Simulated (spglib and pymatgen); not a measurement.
```yaml
crystal:
  lattice:
    - [7.04863, 0.00000, 0.00000]
    - [-3.52432, 6.10429, 0.00000]
    - [0.00000, 0.00000, 5.17755]
  atoms:
    - { symbol: Pm, position: [0.17902, 0.35804, 0.25000] }
    - { symbol: Pm, position: [0.82098, 0.64196, 0.75000] }
    - { symbol: Pm, position: [0.82098, 0.17902, 0.75000] }
    - { symbol: Pm, position: [0.17902, 0.82098, 0.25000] }
    - { symbol: Pm, position: [0.64196, 0.82098, 0.25000] }
    - { symbol: Pm, position: [0.35804, 0.17902, 0.75000] }
    - { symbol: Au, position: [0.33333, 0.66667, 0.75000] }
    - { symbol: Au, position: [0.66667, 0.33333, 0.25000] }
```

Compute the reciprocal basis b1, b2, b3 (a_i·b_j = 2π δ_ij).

rows in 1/Å:
```
0.8914  0.5147  0.0000
0.0000  1.0293  0.0000
0.0000  0.0000  1.2135
```

Zone volume 1.113 Å⁻³.

Reduce the Γ-centred 6×6×8 Monkhorst–Pack mesh by symmetry and time reversal: how many points are left?

35 of 288.

The structure is the DFT-relaxed one (GGA, GGA+U or r2SCAN) of Materials Project entry mp-1186500. Worked out with spglib and pymatgen to 0.01 Å.
